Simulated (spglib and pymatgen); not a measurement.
Space group Pnma (No. 62); a = 7.796 Å, b = 9.718 Å, c = 6.654 Å, α = β = γ = 90.00°

| atom | site | symmetry | x | y | z |
|---|---|---|---|---|---|
| Ca | 8d | 1 | 0.1696 | 0.0663 | 0.1640 |
| Ca | 4c | .m. | 0.0416 | 0.2500 | 0.6420 |
| Pd | 4c | .m. | 0.3773 | 0.2500 | 0.4535 |

Q: How many optical modes are there at Γ, of which symmetry, and which show in IR and Raman spectra?

A: Point group mmm, 16 atoms in the primitive cell, 48 modes. Γ = 7Ag + 5B1g + 7B2g + 5B3g + 5Au + 7B1u + 5B2u + 7B3u. Acoustic: B1u + B2u + B3u. IR active: 6B1u + 4B2u + 6B3u. Raman active: 7Ag + 5B1g + 7B2g + 5B3g. Silent: 5Au. (Labels as in phonopy's character tables, standard setting.)

Q: Can this crystal be polar, piezoelectric or chiral, and how many independent tensor components has it?

A: 
```
Item                                                                                    Value
------------------------  -------------------------------------------------------------------
Point group                                                                               mmm
Centre of inversion                                                                       yes
Chiral (Sohncke) group                                                                     no
Spontaneous polarisation                                                            forbidden
Dielectric tensor                                       3 independent; non-zero ε11, ε22, ε33
Piezoelectric tensor                                                                 all zero
Elastic tensor            9 independent; non-zero C11, C12, C13, C22, C23, C33, C44, C55, C66
```

(Cartesian frame: a along x, b in the xy plane; Voigt indices.)

The structure is the DFT-relaxed one (GGA, GGA+U or r2SCAN) of Materials Project entry mp-1106061. Analysis: spglib and pymatgen, 0.01 Å.
